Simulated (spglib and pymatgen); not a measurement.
```cif
data_F12K4Na2Pd2
_chemical_formula_sum 'K4 Na2 Pd2 F12'
_space_group_name_H-M_alt 'I4/mmm'
_space_group_IT_number 139
_space_group_name_Hall '-I 4 2'
_cell_length_a 5.99172
_cell_length_b 5.99172
_cell_length_c 8.91515
_cell_angle_alpha 90.000
_cell_angle_beta 90.000
_cell_angle_gamma 90.000
loop_
_atom_site_label
_atom_site_type_symbol
_atom_site_symmetry_multiplicity
_atom_site_Wyckoff_symbol
_atom_site_fract_x
_atom_site_fract_y
_atom_site_fract_z
_atom_site_occupancy
K1 K 4 d 0.00000 0.50000 0.25000 1
Na1 Na 2 b 0.00000 0.00000 0.50000 1
Pd1 Pd 2 a 0.00000 0.00000 0.00000 1
F1 F 8 h 0.23470 0.23470 0.00000 1
F2 F 4 e 0.00000 0.00000 0.24688 1
```

Problem. How many optical modes are there at Γ, of which symmetry, and which show in IR and Raman spectra?

Solution. Point group 4/mmm, 10 atoms in the primitive cell, 30 modes. Γ = 2A1g + A2g + 2B1g + B2g + 3Eg + 5A2u + B1u + 6Eu. Acoustic: A2u + Eu. IR active: 4A2u + 5Eu. Raman active: 2A1g + 2B1g + B2g + 3Eg. Silent: A2g + B1u. (Labels as in phonopy's character tables, standard setting.)

Problem. Which tensor components does the point group allow?

Solution. 
- Point group = 4/mmm
- Centre of inversion = yes
- Chiral (Sohncke) group = no
- Spontaneous polarisation = forbidden
- Dielectric tensor = 2 independent; non-zero ε11, ε22, ε33
- Piezoelectric tensor = all zero
- Elastic tensor = 6 independent; non-zero C11, C12, C13, C22, C23, C33, C44, C55, C66

(Cartesian frame: a along x, b in the xy plane; Voigt indices.)

Structure: Materials Project mp-1205681, relaxed with DFT. By spglib and pymatgen, symprec 0.01 Å.
